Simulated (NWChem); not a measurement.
```
                   SMILES    formula  geometry optimised at
-  ----------------------  ---------  ---------------------
A         [AlH]([OH])[Cl]    AlH2OCl          PBE0/def2-SVP
B            CO[SiH](F)Cl  CH4ClFOSi    PBE-D3(BJ)/def2-SVP
C              CO[SiH2]Br   CH5BrOSi          PBE0/def2-SVP
D  [OH][Zn]1[NH]C=[NH]->1   CH4N2OZn    PBE-D3(BJ)/def2-SVP
```

Rank by vertical ionisation energy (ΔSCF), lowest first, as NWChem gives it at PBE/6-31G*. Flexible species stand in one conformer each, which need not be the lowest.

D (8.36 eV), C (9.86 eV), B (10.53 eV), A (10.89 eV)
